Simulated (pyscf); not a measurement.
# Four-centre exchange: H₃C–Al(NH₂)–NH₂ + disilane (H₃Si–SiH₃) → H₂N–AlH–NH₂ + H₃C–SiH₂–SiH₃

Gas phase, singlet surface, charge 0. Bonds broken: Al1–C2, Si12–H14. Bonds formed: Al1–H14, C2–Si12. Single points on ωB97X-D3(BJ)/def2-SVP structures (PySCF, gas phase).

Transition state (Å):

```xyz
19

Al    -1.2595    -0.1391    -0.3052
C      0.0395     1.4965    -0.2106
N     -2.1118    -0.3293    -1.8601
N     -2.0334    -0.1392     1.3064
H     -0.9913     1.9206    -0.2680
H      0.5405     1.8826    -1.1091
H      0.4735     1.9670     0.6821
H     -1.7915    -0.9006    -2.6339
H     -3.0171     0.0734    -2.0773
H     -2.6971    -0.8368     1.6255
H     -1.8448     0.5189     2.0541
Si     1.3059    -0.3382     0.0843
Si     1.0440    -0.8704     2.3397
H     -0.0034    -1.2389    -0.4679
H      2.3508     0.7454    -0.0069
H      2.0598    -1.4389    -0.6186
H      0.4854     0.2832     3.1050
H      0.2056    -2.0834     2.5481
H      2.4090    -1.1454     2.8893
```

One imaginary mode, 367i cm⁻¹; descent along it reached the two sides named, in the forms told below.

```json
[
 {"bond": "Al1–C2", "change": "breaks", "reactant side (Å)": "1.954", "saddle": "2.091", "product side": "3.8"},
 {"bond": "Si12–H14", "change": "breaks", "reactant side (Å)": "1.497", "saddle": "1.682", "product side": "4.7"},
 {"bond": "Al1–H14", "change": "forms", "reactant side (Å)": "2.334", "saddle": "1.678", "product side": "1.579"},
 {"bond": "C2–Si12", "change": "forms", "reactant side (Å)": "3.6", "saddle": "2.249", "product side": "1.887"}
]
```

Electronic energies relative to the separated reactants (kJ/mol):

```
level                   barrier  reaction energy  reverse barrier
----------------------  -------  ---------------  ---------------
ωB97X-D3(BJ)/def2-TZVP     97.5             +2.2             95.3
PBE/def2-TZVP             119.3             +4.3            115.0
r²SCAN/def2-TZVP          111.3             +4.4            106.9
B3LYP-D3(BJ)/def2-TZVP    123.3             +3.2            120.1
PBE0-D3(BJ)/def2-TZVP     102.4             +2.6             99.8
M06-2X/def2-TZVP          116.6             +8.8            107.8
ωB97M-D3(BJ)/def2-TZVP    117.6             +3.0            114.6
HF/def2-TZVP              205.3             +1.7            203.6
```

With ωB97M-D3(BJ)/def2-TZVP energies and thermal terms (ideal gas, 1 atm, RRHO with modes under 100 cm⁻¹ raised to 100, one conformer, R ln 2 for chiral ones without a mode under 150 cm⁻¹), in kJ/mol:

```tsv
T (K)	ΔH‡	ΔG‡	ΔH	ΔG
298	123.4	178.5	+3.2	+2.7
600	123.6	234.3	+2.5	+2.5
900	125.3	289.4	+2.4	+2.6
1200	127.5	343.7	+2.5	+2.6
```

On the reactant side the descent ends in a complex (not fully relaxed), 22.5 kJ/mol under the separated species and 120.0 kJ/mol under the saddle at ωB97X-D3(BJ)/def2-TZVP. At the saddle there is also a short Al–Si contact that neither side keeps. This is the saddle that the search found; another between the same sides may lie lower.
